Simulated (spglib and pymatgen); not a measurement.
A powder of Er$_{2}$Ga$_{8}$Fe is tetragonal.

Simulated powder pattern, Cu Kα, λ = 1.54184 Å (kinematic, ideal powder, no thermal factors, no anomalous dispersion; the 18 strongest lines at most, above 1 %, up to 2θ = 90°):

```
2θ (°)  I/Imax (%)
------  ----------
16.05          6.0
20.92           24
30.86          9.0
32.18           14
33.99           60
38.70          100
40.86           24
42.58           61
44.59           10
47.90          5.6
54.36          6.3
60.49           30
61.80           20
67.01          6.5
72.43           13
75.34           27
75.86           13
76.76           15
```

Task: Assign Miller indices and find the cell.

Result: Centring P, a = b = 4.2463 Å, c = 11.0432 Å, α = β = γ = 90.00°. Lines: 16.05° (002), 20.92° (100), 30.86° (111), 32.18° (103), 33.99° (112), 38.70° (113), 40.86° (005), 42.58° (200), 44.59° (114), 47.90° (210), 54.36° (213), 60.49° (205), 61.80° (220), 67.01° (117), 72.43° (312), 75.34° (313), 75.86° (118), 76.76° (225). The structure behind the pattern has space group P4/mmm (No. 123); the lines alone need not fix it.

Structure: Materials Project mp-1095585, relaxed with DFT. Worked out with spglib and pymatgen to 0.01 Å.
